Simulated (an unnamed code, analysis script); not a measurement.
# SrMn2P2: spin spirals and exchange

Spirals are solved in the crystal's own cell at each q. What do they say of the order in SrMn2P2?

Main program and level: unnamed code; PBE, PAW set soft_2.

### 1. The structure

It takes space group P-3m1 (No. 164, trigonal). The conventional cell has a = 3.852 Å, b = 3.852 Å, c = 7.126 Å, α = 90.00°, β = 90.00°, γ = 120.00°. Sr has 6 P at 3.06 Å nearest. Nearest to Mn lie 4 P at 2.27 to 2.32 Å. Nearest to P lie 4 Mn at 2.27 to 2.32 Å and 3 Sr at 3.06 Å. Farther neighbours are not listed.

The cell comes from the Materials Project, a database of computed structures, and the real compound, where it exists, may take another one.

The cell of this run holds 5 atoms, 2 of them with a starting moment; values «a cell» refer to the cell of the run in question.

### 2. Collinear start 1: ferro ++

The order that a run ends on hangs on its start, so several orders are typed and the lowest is carried on. The program's own search can turn an unstable start over.

input.yaml reads:

```yaml
crystal:
  lattice:
    - [3.8517263772, 0.0, 0.0]
    - [-1.9258631886, 3.3356928911, 0.0]
    - [0.0, 0.0, 7.125747]
  atoms:
    - { symbol: Sr, position: [0.0, 0.0, 0.0] }
    - { symbol: Mn, position: [0.66666667, 0.33333333, 0.387774], spin: 3.5 }
    - { symbol: Mn, position: [0.33333333, 0.66666667, 0.612226], spin: 3.5 }
    - { symbol: P, position: [0.66666667, 0.33333333, 0.705941] }
    - { symbol: P, position: [0.33333333, 0.66666667, 0.294059] }
magnetization:
  spin_polarized: true
kpoints:
  mp_grid: { grid: [8, 8, 4] }
hamiltonian:
  xc: pbe
scf:
  occupations: { method: fermi_dirac, width: 0.05 }
  max_iter: 120
  convergence: { dr2_threshold: 1.0e-08 }
output:
  write_density: true
  write_potential: true
  elf: true
  volumetric_format: npy
```

On the command line:

```bash
dft run input.yaml --threads 1 --pin off --max-ram 2048MiB --backend cpu --events-out ev --progress --plain --runs-dir out
```

Numbers of over 12 decimals in the logs are rounded to 6 here.

Log:

```text
Engine: dft, aarch64-unknown-linux-gnu
Pseudopotentials: kind: paw
Pseudopotential: Sr, paw, valence charge 10, recommended cutoff 420 eV (normal), Sr.paw
Pseudopotential: Mn, paw, valence charge 15, recommended cutoff 420 eV (normal), Mn.paw
Pseudopotential: P, paw, valence charge 5, recommended cutoff 420 eV (normal), P.paw
Functional definition: PBE
  parameter kappa = 0.804
  parameter beta = 0.066725
  exchange = pbe_x(kappa = kappa, mu = beta*pi^2/3)
  correlation = pbe_c(beta = beta)
Crystal: 5 atoms, lattice volume = 91.553 Å³
Basis set: ecut = 420 eV, 1811 PW (Γ)
Bands: 35, of which v1, the nominal top of the filled ones, is band 25 counted from 1 (24 counted from 0)
Symmetry: 12 space group operations
Space group: P-3m1 (ITA 164), of the structure as read, at distance tolerance 4.5e-5 Å
Magnetic group: BNS 164.85 (UNI 1315), of the structure as read, at distance tolerance 4.5e-5 Å
k-points: 35 of 256
Non-local potential: Sr, projectors of the file, l = 0: 3, l = 1: 2, l = 2: 2
Non-local potential: Mn, projectors of the file, l = 0: 3, l = 1: 2, l = 2: 3, l = 3: 1
Non-local potential: P, projectors of the file, l = 0: 2, l = 1: 2, l = 2: 2
PAW form: soft (Blöchl's): semilocal exchange-correlation on the pseudo side does not see the compensation charge
PAW one-centre angular grid: Sr, 110 points (default); XC on 64 Gauss nodes
PAW one-centre angular grid: Mn, 590 points (default); XC on 64 Gauss nodes
PAW one-centre angular grid: P, 110 points (default); XC on 64 Gauss nodes
Initial density: superposition of atomic densities (chi_scale 0.1, normalization cell, long waves kept (reshape's long-wave potential 0.15 eV rms))
Starting moments: Σ|m| = 7 μB on 2 of 5 sites
Initial wavefunctions: pseudopotential atomic-orbital guess
Functional: x = pbe(κ = 0.804, μ = 0.219515), c = pbe(β = 0.066725)
SCF iter   1: F=—  HF=-12858.085778 eV  |F-HF|=—  |Δ(HF+E_count)|=         —  Δρ=1.00e-1 (↑1.00e-1 ↓4.17e-2)  dr2=1.11e1  dr2_m=3.80e0  M=3.922 μB ∫|m|=4.520 μB  β_m=0.30  ethr=3.10e-3  ⟨swp⟩=9.3  Hψ=13320  notcnv=0  defer=1
Mixer restart at iter 1: flushing history
preconditioner: auto → Kerker (q_TF=auto, 2.467 Å⁻¹)  [metal: Δε(μ)=0.016 eV  Ē_g=9.426 eV  σ=0.050 eV  W_gap=0.08  n_scr=22 (ndim 8)  ℏωp=22.0 eV  f_vac=0.000  D(μ)=3.87/eV (n_scr^D=36)]
spin=Collinear: Kerker preconditioning applied to the charge; magnetization (m = ρ↑ − ρ↓) channel mixes plain (no charge-response kernel on spin).
SCF iter   2: F=—  HF=-12855.419585 eV  |F-HF|=—  |Δ(HF+E_count)|=    2.67e0  Δρ=3.39e-2 (↑3.38e-2 ↓3.39e-2)  dr2=2.88e0  dr2_m=7.92e-1  M=4.466 μB ∫|m|=5.065 μB  β_m=0.39  ethr=3.10e-3  ⟨swp⟩=3.5  Hψ=4906  notcnv=0  defer=173
SCF iter   3: F=—  HF=-12855.748419 eV  |F-HF|=—  |Δ(HF+E_count)|=   3.29e-1  Δρ=2.38e-2 (↑1.51e-2 ↓2.38e-2)  dr2=7.78e-1  dr2_m=2.53e-1  M=4.423 μB ∫|m|=5.017 μB  β_m=0.62  ethr=3.10e-3  ⟨swp⟩=2.3  Hψ=3021  notcnv=0  defer=177
SCF iter   4: F=—  HF=-12856.505141 eV  |F-HF|=—  |Δ(HF+E_count)|=   7.57e-1  Δρ=7.02e-3 (↑4.13e-3 ↓7.02e-3)  dr2=2.32e-1  dr2_m=6.14e-3  M=4.221 μB ∫|m|=4.808 μB  β_m=0.81  ethr=1.56e-3  ⟨swp⟩=3.6  Hψ=4539  notcnv=0  defer=177
SCF iter   5: F=—  HF=-12856.465113 eV  |F-HF|=—  |Δ(HF+E_count)|=         —  Δρ=5.61e-3 (↑5.61e-3 ↓1.76e-3)  dr2=3.16e-2  dr2_m=4.25e-3  M=4.129 μB ∫|m|=4.691 μB  β_m=0.81  ethr=4.64e-4  ⟨swp⟩=3.1  Hψ=4159  notcnv=0  defer=184
Mixer restart at iter 5: flushing history
SCF iter   6: F=—  HF=-12856.479785 eV  |F-HF|=—  |Δ(HF+E_count)|=   1.47e-2  Δρ=4.59e-3 (↑4.59e-3 ↓9.13e-4)  dr2=1.88e-2  dr2_m=4.15e-3  M=4.216 μB ∫|m|=4.773 μB  β_m=0.65  ethr=6.32e-5  ⟨swp⟩=2.6  Hψ=4765  notcnv=0  defer=181
SCF iter   7: F=—  HF=-12856.472206 eV  |F-HF|=—  |Δ(HF+E_count)|=   7.58e-3  Δρ=8.99e-4 (↑8.99e-4 ↓7.97e-4)  dr2=2.95e-3  dr2_m=1.13e-5  M=4.175 μB ∫|m|=4.733 μB  β_m=0.82  ethr=3.77e-5  ⟨swp⟩=2.1  Hψ=4153  notcnv=0  defer=181
SCF iter   8: F=—  HF=-12856.473110 eV  |F-HF|=—  |Δ(HF+E_count)|=   9.04e-4  Δρ=6.03e-4 (↑6.03e-4 ↓2.09e-4)  dr2=4.42e-4  dr2_m=7.30e-5  M=4.195 μB ∫|m|=4.751 μB  β_m=0.91  ethr=5.89e-6  ⟨swp⟩=2.0  Hψ=3803  notcnv=0  defer=181
SCF iter   9: F=—  HF=-12856.473119 eV  |F-HF|=—  |Δ(HF+E_count)|=   9.05e-6  Δρ=2.55e-4 (↑2.55e-4 ↓9.13e-5)  dr2=1.12e-4  dr2_m=9.24e-6  M=4.194 μB ∫|m|=4.751 μB  β_m=0.96  ethr=8.83e-7  ⟨swp⟩=2.2  Hψ=3229  notcnv=0  defer=181
SCF iter  10: F=—  HF=-12856.473116 eV  |F-HF|=—  |Δ(HF+E_count)|=   2.29e-6  Δρ=2.22e-5 (↑2.22e-5 ↓1.72e-5)  dr2=2.53e-6  dr2_m=2.66e-8  M=4.193 μB ∫|m|=4.749 μB  β_m=0.98  ethr=2.24e-7  ⟨swp⟩=2.0  Hψ=3174  notcnv=0  defer=181
SCF iter  11: F=—  HF=-12856.473116 eV  |F-HF|=—  |Δ(HF+E_count)|=   1.67e-7  Δρ=2.30e-5 (↑2.30e-5 ↓6.28e-6)  dr2=1.19e-6  dr2_m=7.24e-8  M=4.193 μB ∫|m|=4.749 μB  β_m=0.99  ethr=5.06e-9  ⟨swp⟩=2.4  Hψ=3870  notcnv=0  defer=181
SCF iter  12: F=—  HF=-12856.473116 eV  |F-HF|=—  |Δ(HF+E_count)|=   7.44e-8  Δρ=9.21e-6 (↑9.21e-6 ↓3.33e-6)  dr2=1.70e-7  dr2_m=8.74e-9  M=4.193 μB ∫|m|=4.749 μB  β_m=0.90  ethr=2.38e-9  ⟨swp⟩=1.2  Hψ=2466  notcnv=0  defer=181
SCF iter  13: F=—  HF=-12856.473116 eV  |F-HF|=—  |Δ(HF+E_count)|=   2.73e-8  Δρ=6.35e-7 (↑4.51e-7 ↓6.35e-7)  dr2=9.97e-10  dr2_m=2.43e-11  M=4.193 μB ∫|m|=4.749 μB  β_m=0.95  ethr=3.40e-10  ⟨swp⟩=2.0  Hψ=2909  notcnv=0  defer=181
SCF iter  14: F=-12856.473116 eV  HF=-12856.473116 eV  |F-HF|=7.28e-12  |Δ(HF+E_count)|=  3.75e-10  Δρ=1.78e-7 (↑1.57e-7 ↓1.78e-7)  dr2=9.42e-11  dr2_m=2.66e-12  M=4.193 μB ∫|m|=4.749 μB  ethr=1.99e-12  ⟨swp⟩=10.5  Hψ=12031  notcnv=0
SCF 1 converged in 14 iterations: F = -12856.473116 eV  dr2 = 9.42e-11
  greatest PAW one-centre occupation: 1.000 electrons in one spin orbital (limit 2), on the Mn atom at site 2 (counted from 0), in its partial waves of l = 1
SCF converged after 14 iterations
Magnetization: 4.1928 μB (27.0964 up, 22.9036 down)
Absolute magnetization: 4.7500 μB (∫|ρ↑−ρ↓|, with the PAW one-centre terms)
Spin contamination: 0.1512 ħ² per cell (⟨S²⟩ above its minimum at these occupations)
Per-site moments (μB) at R_I (Å): [(0.00379082, 1.260383), (1.997679, 0.935211), (1.997679, 0.935211), (-0.085902, 0.935211), (-0.085902, 0.935211)]
Free energy (F): -12856.473116 eV
Harris-Foulkes:  -12856.473116 eV  (|F-HF|=7.28e-12)
Internal energy: -12856.444562 eV  (E = F + TS)
E sigma→0 (E₀):  -12856.458839 eV
Entropy (-TS):   -0.028554 eV (-5.711 meV/atom)
Fermi energy:    10.949271 eV
--- Per-component energies (eV) ---
  E_band       = -611.373627
  E_kinetic    = 1004.310209
  E_local      = -6413.832348  (includes V_loc(G=0)·N_el)
  E_nonlocal   = 752.645948
  E_hartree    = 2639.744626
  E_xc         = -527.096115
  E_vxc        = -579.225357  (∫ρ·V_xc dr)
  E_paw        = -6434.323202  (= ΣΔE_a)
  E_vpaw       = -654.761210  (= ΣTr[D̂ρ^β])
  E_aug_tail   = -0.000014  (compensation charges beyond the density's cutoff)
  E_ewald      = -3877.893667
  E_smearing   = -0.028554  (= −TS)
  E_closure    = 0.000000  (closes the sum)
  Σ components = -12856.473116   (vs F -12856.473116, Δ=0.00e0)
--- Band table (eV; the first three rows and the last of 70) ---
  k-point 0 ↑: bands = [... 21 lower, 9.0655, 9.5937, 10.1397, 10.1397, 12.3334, 12.3334, 12.3905, 13.1830, ... 6 higher]
  k-point 1 ↑: bands = [... 21 lower, 9.0984, 9.5951, 10.1059, 10.1059, 11.6055, 12.4114, 12.4114, 13.2379, ... 6 higher]
  k-point 2 ↑: bands = [... 21 lower, 9.1326, 9.6018, 10.0714, 10.0714, 11.1551, 12.5637, 12.5637, 12.8989, ... 6 higher]
  k-point 34 ↓: bands = [... 21 lower, 10.3207, 10.6700, 10.7651, 11.4205, 11.8946, 11.9838, 12.5403, 12.7750, ... 6 higher]
```

Wall time 22 s (1 thread of Arm Neoverse V2, shared host); peak memory 0.46 GiB.

In the SCF lines HF is the Harris–Foulkes energy and dr2 the Hartree energy of the density residual, in eV; the loop may stop once dr2 is under the threshold and the program's other checks hold. Hψ counts applications of the Hamiltonian.

It ends ferromagnetic, with 2.00 μB on the largest site.

### 3. Collinear start 2: antiferro +-

The density is converged from the given moments; the state reached depends on that start.

input.yaml, the sections that differ from step 2:

```yaml
crystal:
  lattice:
    - [3.8517263772, 0.0, 0.0]
    - [-1.9258631886, 3.3356928911, 0.0]
    - [0.0, 0.0, 7.125747]
  atoms:
    - { symbol: Sr, position: [0.0, 0.0, 0.0] }
    - { symbol: Mn, position: [0.66666667, 0.33333333, 0.387774], spin: 3.5 }
    - { symbol: Mn, position: [0.33333333, 0.66666667, 0.612226], spin: -3.5 }
    - { symbol: P, position: [0.66666667, 0.33333333, 0.705941] }
    - { symbol: P, position: [0.33333333, 0.66666667, 0.294059] }
# magnetization, kpoints, hamiltonian, scf: as in step 2
# output: removed
```

Log:

```text
[...]
Crystal: 5 atoms, lattice volume = 91.553 Å³
Basis set: ecut = 420 eV, 1811 PW (Γ)
Bands: 35, of which v1, the nominal top of the filled ones, is band 25 counted from 1 (24 counted from 0)
Symmetry: 6 space group operations
[...]
k-points: 35 of 256 (time reversal used)
[...]
Starting moments: Σ|m| = 7 μB on 2 of 5 sites
[...]
Absolute magnetization: 6.0783 μB (∫|ρ↑−ρ↓|, with the PAW one-centre terms)
[...]
Per-site moments (μB) at R_I (Å): [(-1.6323564068755852e-7, 1.260383), (2.552315, 0.935211), (-2.552317, 0.935211), (0.024910, 0.935211), (-0.024909, 0.935211)]
Free energy (F): -12856.585812 eV
[...]
Internal energy: -12856.551858 eV  (E = F + TS)
E sigma→0 (E₀):  -12856.568835 eV
Entropy (-TS):   -0.033954 eV (-6.791 meV/atom)
Fermi energy:    11.098192 eV
[...]
[key lines of the parts left out:]
SCF converged after 15 iterations
Magnetization: -0.0000 μB (25.0000 up, 25.0000 down)
```

Elapsed: 31 s, on 1 thread; peak memory 0.44 GiB.

It ends antiferromagnetic, with 2.55 μB on the largest site.

### 4. Which start is lowest

```
 typed order  atoms        final state  energy (meV/atom)  largest moment (μB)
    ferro ++      5      ferromagnetic              22.54                 2.00
antiferro +-      5  antiferromagnetic               0.00                 2.55
```

The session goes on from the lowest state with moments found, typed antiferro +-.

Spin moment in the atom's sphere by atom:

```
atom  spin moment in the atom's sphere (μB)
 Sr1                                   0.00
 Mn2                                   2.55
 Mn3                                  -2.55
  P4                                   0.02
  P5                                  -0.02
```

Tables count atoms from 1; parts of the log count from 0.

### 5. Denser mesh

Levels at the Fermi energy are partly filled, so moments and energy differences can hang on the k-mesh, and the state is solved again on a denser one.

input.yaml, the sections that differ from step 3:

```yaml
crystal:
  lattice:
    - [3.8517263772, 0.0, 0.0]
    - [-1.9258631886, 3.3356928911, 0.0]
    - [0.0, 0.0, 7.125747]
  atoms:
    - { symbol: Sr, position: [0.0, 0.0, 0.0] }
    - { symbol: Mn, position: [0.66666667, 0.33333333, 0.387774], spin: 2.55 }
    - { symbol: Mn, position: [0.33333333, 0.66666667, 0.612226], spin: -2.55 }
    - { symbol: P, position: [0.66666667, 0.33333333, 0.705941] }
    - { symbol: P, position: [0.33333333, 0.66666667, 0.294059] }
kpoints:
  mp_grid: { grid: [12, 12, 6] }
basis:
  ecutwfc: 420.0
checkpoint:
  read: start
  write: ck
  compress: false
  write_wavefunctions: false
  write_every: 100000
# magnetization, hamiltonian, scf: as in step 3
```

On the command line:

```bash
dft run input.yaml --threads 4 --pin off --max-ram 8192MiB --backend cpu --events-out ev --progress --plain --runs-dir out
```

Log:

```text
[...]
Absolute magnetization: 6.0911 μB (∫|ρ↑−ρ↓|, with the PAW one-centre terms)
[...]
Per-site moments (μB) at R_I (Å): [(2.0596863592504067e-7, 1.260383), (2.557995, 0.935211), (-2.557988, 0.935211), (0.024906, 0.935211), (-0.024907, 0.935211)]
Free energy (F): -12856.586764 eV
[...]
Internal energy: -12856.554173 eV  (E = F + TS)
E sigma→0 (E₀):  -12856.570469 eV
Entropy (-TS):   -0.032592 eV (-6.518 meV/atom)
Fermi energy:    11.092360 eV
[...]
[key lines of the parts left out:]
SCF converged after 8 iterations
Magnetization: 0.0000 μB (25.0000 up, 25.0000 down)
```

Wall time 14 s (4 threads); peak memory 0.69 GiB.

Spin moment in the atom's sphere by atom:

```
atom  spin moment in the atom's sphere (μB)
 Sr1                                   0.00
 Mn2                                   2.56
 Mn3                                  -2.56
  P4                                   0.02
  P5                                  -0.02
```

The run ends antiferromagnetic, with a net moment of 0 μB a cell.

Each spiral starts from these moments, tilted 90° from the rotation axis z (a flat spiral); sizes are free, while the program holds flat spirals in their plane. Spin–orbit coupling is switched off, so the energy does not depend on how the axis lies in the crystal. The folder named start holds the saved collinear state, from which each run begins.

The runs on spinors take the mesh 12×12×4.

### 6. q = (0, 0, 0)

The reference is the same input at q = 0, so that basis and exchange-correlation form match those at other q. Every q is chosen so that q/2 is a mesh vector: every spiral then samples the k-points of q = 0, and much mesh noise cancels.

input.yaml reads:

```yaml
crystal:
  lattice:
    - [3.8517263772, 0.0, 0.0]
    - [-1.9258631886, 3.3356928911, 0.0]
    - [0.0, 0.0, 7.125747]
  atoms:
    - { symbol: Sr, position: [0.0, 0.0, 0.0] }
    - { symbol: Mn, position: [0.66666667, 0.33333333, 0.387774], spin: 2.56, spin_axis: [1.0, 0.0, 0.0] }
    - { symbol: Mn, position: [0.33333333, 0.66666667, 0.612226], spin: 2.56, spin_axis: [-1.0, 0.0, 0.0] }
    - { symbol: P, position: [0.66666667, 0.33333333, 0.705941] }
    - { symbol: P, position: [0.33333333, 0.66666667, 0.294059] }
kpoints:
  mp_grid: { grid: [12, 12, 4] }
hamiltonian:
  xc: pbe
scf:
  occupations: { method: fermi_dirac, width: 0.05 }
  max_iter: 120
  convergence: { dr2_threshold: 1.0e-08 }
basis:
  ecutwfc: 420.0
magnetization:
  noncollinear: true
  spin_spiral: { q: [0.0, 0.0, 0.0] }
checkpoint:
  read: start
```

On the command line:

```bash
dft run input.yaml --threads 1 --pin off --max-ram 2048MiB --backend cpu --events-out ev --progress --plain --runs-dir out
```

Log:

```text
Warning: checkpoint.read: spin treatment differs: saved collinear, current noncollinear; the saved charge density seeds this run and the saved magnetisation is carried along the axis that this deck's starting moments share; the saved density holds an absolute magnetisation of 6.1e0 μB; saved orbitals and DFT+U occupations are not carried; the saved PAW projector densities are carried along that axis
Warning: checkpoint.read: magnetization.spin_spiral differs: saved none, current q = [0, 0, 0]; the saved state is no spin spiral's: the SCF starts from none of its orbitals and from its density, each atom's moment turned about z as a whole to its place on this deck's spiral. A spiral's own state at q: [0, 0, 0] serves better
[...]
Crystal: 5 atoms, lattice volume = 91.553 Å³
Basis set: ecut = 420 eV, 1811 PW (Γ)
Bands: 60, of which v1, the nominal top of the filled ones, is band 50 counted from 1 (49 counted from 0)
Symmetry: 6 space group operations
k-points: 69 of 576
Spin spiral: q = (0, 0, 0) of the reciprocal vectors; moments are told in the frame that turns with it, a site's in that at the site
[...]
SCF iter   1: F=—  HF=-12856.586236 eV  |F-HF|=—  |Δ(HF+E_count)|=         —  Δρ=1.30e-4  dr2=2.09e-5  dr2_m=3.04e-6  ethr=8.73e-6  |M|=8.69e-6 ∫|m|=6.09e0 μB  |m|>n=0.0e0 m-floor=0.0e0 τ_xc=9.3e-15 mc-row=0.0e0  β_m=0.30  ⟨swp⟩=3.1  Hψ=29269  notcnv=0
[...]
spin=Noncollinear: Kerker preconditioning applied to the charge; magnetization (m_x, m_y, m_z) channels mix plain (no charge-response kernel on spin).
SCF iter   2: F=—  HF=-12856.586234 eV  |F-HF|=—  |Δ(HF+E_count)|=   1.92e-6  Δρ=1.08e-4  dr2=5.58e-6  dr2_m=2.43e-6  ethr=4.18e-8  |M|=1.18e-5 ∫|m|=6.09e0 μB  |m|>n=0.0e0 m-floor=0.0e0 τ_xc=5.4e-8 mc-row=0.0e0  β_m=0.48  ⟨swp⟩=2.8  Hψ=7254  notcnv=0
[...]
SCF iter   8: F=-12856.586237 eV  HF=-12856.586237 eV  |F-HF|=9.17e-10  |Δ(HF+E_count)|=   1.70e-9  Δρ=1.02e-6  dr2=1.32e-9  dr2_m=1.56e-10  ethr=2.00e-11  |M|=5.13e-6 ∫|m|=6.09e0 μB  |m|>n=0.0e0 m-floor=0.0e0 τ_xc=1.4e-8 mc-row=0.0e0  ⟨swp⟩=3.1  Hψ=8876  notcnv=0
SCF 1 converged in 8 iterations: F = -12856.586237 eV  dr2 = 1.32e-9
[...]
SCF converged after 8 iterations
Magnetization: |M| = 0.0000 μB,  M = (+0.0000, -0.0000, +0.0000) μB
Absolute magnetization: 6.0886 μB (∫|m|, with the PAW one-centre terms)
  site 0: m = (+0.0000, -0.0000, +0.0000) μB, |m| = 0.0000 μB  (R = 1.26 Å)
  site 1: m = (+2.5562, -0.0000, +0.0000) μB, |m| = 2.5562 μB  (R = 0.94 Å)
  site 2: m = (-2.5562, +0.0000, +0.0000) μB, |m| = 2.5562 μB  (R = 0.94 Å)
  site 3: m = (+0.0249, -0.0000, +0.0000) μB, |m| = 0.0249 μB  (R = 0.94 Å)
  site 4: m = (-0.0249, +0.0000, +0.0000) μB, |m| = 0.0249 μB  (R = 0.94 Å)
Free energy (F): -12856.586237 eV
[...]
Internal energy: -12856.553075 eV  (E = F + TS)
E sigma→0 (E₀):  -12856.569656 eV
Entropy (-TS):   -0.033162 eV (-6.632 meV/atom)
Fermi energy:    11.096783 eV
[...]
```

Run time: 2 min. Hardware: 1 thread; peak memory 0.81 GiB.

The largest moment is 2.56 μB, against 2.56 μB in the collinear run.

### 7. q = (0, 0, 0.5)

Only q changes. The cell stays that of the crystal, since the generalised Bloch theorem carries the rotation from cell to cell.

input.yaml, as its differences from that of step 6:

```diff
@@ -23,3 +23,3 @@
   noncollinear: true
-  spin_spiral: { q: [0.0, 0.0, 0.0] }
+  spin_spiral: { q: [0.0, 0.0, 0.5] }
 checkpoint:
```

Log:

```text
[...]
Crystal: 5 atoms, lattice volume = 91.553 Å³
Basis set: ecut = 420 eV, 1811 PW (Γ)
Bands: 60, of which v1, the nominal top of the filled ones, is band 50 counted from 1 (49 counted from 0)
Symmetry: 6 space group operations
k-points: 69 of 576
[...]
SCF iter  19: F=-12856.569140 eV  HF=-12856.569140 eV  |F-HF|=1.13e-9  |Δ(HF+E_count)|=   1.79e-9  Δρ=1.24e-6  dr2=2.68e-9  dr2_m=3.47e-10  ethr=2.00e-11  |M|=1.93e0 ∫|m|=6.04e0 μB  |m|>n=0.0e0 m-floor=0.0e0 τ_xc=5.0e-3 mc-row=0.0e0  ⟨swp⟩=1.7  Hψ=12295  notcnv=0
SCF 1 converged in 19 iterations: F = -12856.569140 eV  dr2 = 2.68e-9
[...]
SCF converged after 19 iterations
Magnetization: |M| = 1.9329 μB,  M = (+0.0002, +1.9329, +0.0000) μB
Absolute magnetization: 6.0367 μB (∫|m|, with the PAW one-centre terms)
  site 0: m = (-0.0000, -0.0059, +0.0000) μB, |m| = 0.0059 μB  (R = 1.26 Å)
  site 1: m = (+2.3910, +0.8795, +0.0000) μB, |m| = 2.5476 μB  (R = 0.94 Å)
  site 2: m = (-2.3908, +0.8799, +0.0000) μB, |m| = 2.5476 μB  (R = 0.94 Å)
  site 3: m = (+0.0208, -0.0157, +0.0000) μB, |m| = 0.0261 μB  (R = 0.94 Å)
  site 4: m = (-0.0208, -0.0157, +0.0000) μB, |m| = 0.0261 μB  (R = 0.94 Å)
Free energy (F): -12856.569140 eV
[...]
Internal energy: -12856.537289 eV  (E = F + TS)
E sigma→0 (E₀):  -12856.553214 eV
Entropy (-TS):   -0.031852 eV (-6.370 meV/atom)
Fermi energy:    11.085156 eV
[...]
```

It took 5.3 min on 1 thread; peak memory 0.83 GiB.

The energy of the cell lies 17.1 meV above that at q = 0, and the largest moment is 2.55 μB against 2.56 μB.

(Part 1 of 2 ends here.)

[Logs and program files are shortened in this print: banners, set-up blocks, solver, clock and traceback lines can be left out without a mark of their own.]

[Logs are printed without paths, hosts, clocks, repeated set-up lines and the standing remarks that a program may print on its own settings, such as how far it seeks lower states.]

[Hosts, paths, dates, database ids (printed as entryN), source tags and the programs' standing remarks are cut or masked in the printed files.]
